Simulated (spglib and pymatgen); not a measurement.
```cif
data_O6Si3
_chemical_formula_sum 'Si3 O6'
_space_group_name_H-M_alt 'P6422'
_space_group_IT_number 181
_space_group_name_Hall 'P 64 2 (0 0 2)'
_cell_length_a 5.06052
_cell_length_b 5.06052
_cell_length_c 5.54135
_cell_angle_alpha 90.000
_cell_angle_beta 90.000
_cell_angle_gamma 120.000
loop_
_atom_site_label
_atom_site_type_symbol
_atom_site_symmetry_multiplicity
_atom_site_Wyckoff_symbol
_atom_site_fract_x
_atom_site_fract_y
_atom_site_fract_z
_atom_site_occupancy
Si1 Si 3 c 0.50000 0.00000 0.00000 1
O1 O 6 j 0.20861 0.41721 0.50000 1
```

Problem. With the formal charges Si +4, O -2, give the electrostatic site potentials and the Ewald energy per formula unit.

Solution. Ewald energy -158.72 eV per SiO2 (-15314 kJ/mol). Potentials: Si (3c) -48.41 V, O (6j) 30.95 V (zero of potential: the cell average). This is the point-charge term alone, without repulsion, polarisation or covalency.

Coordinates from mp-10851 of the Materials Project (computed, not measured). (spglib and pymatgen; tolerance 0.01 Å.)
